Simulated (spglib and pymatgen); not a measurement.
**LiAg₃ in Pm-3m**

Space group Pm-3m (No. 221); a = b = c = 4.0451 Å, α = β = γ = 90.00°

```
atom  site  symmetry       x       y       z
----  ----  --------  ------  ------  ------
Li      1a      m-3m  0.0000  0.0000  0.0000
Ag      3c    4/mm.m  0.0000  0.5000  0.5000
```

In a 2×2×2 supercell of the conventional cell, repeated periodically, the Ag atom at (0.0000, 0.5000, 0.5000) of the first cell is replaced by Sc; no atom relaxes.

**Question.** Give the symmetry of the changed crystal and its independent sites.

**Answer.** Tetragonal, point group 4/mmm (order 16, from 48), Pearson symbol tP32. Geometry alone; nothing is said of energy. Sites in one of the equivalent settings:

Space group P4/mmm (No. 123); a = 8.090 Å, b = 8.090 Å, c = 8.090 Å, α = 90.00°, β = 90.00°, γ = 90.00°

```tsv
atom	site	symmetry	x	y	z
Li	4j	m.2m	0.2500	0.2500	0.0000
Li	4k	m.2m	0.2500	0.2500	0.5000
Sc	1a	4/mmm	0.0000	0.0000	0.0000
Ag	2f	mmm.	0.0000	0.5000	0.0000
Ag	1c	4/mmm	0.5000	0.5000	0.0000
Ag	1b	4/mmm	0.0000	0.0000	0.5000
Ag	2e	mmm.	0.0000	0.5000	0.5000
Ag	1d	4/mmm	0.5000	0.5000	0.5000
Ag	8s	.m.	0.0000	0.2500	0.2500
Ag	8t	.m.	0.2500	0.5000	0.2500
```

The structure is the DFT-relaxed one (GGA, GGA+U or r2SCAN) of Materials Project entry mp-1185300. Analysis: spglib and pymatgen, 0.01 Å.
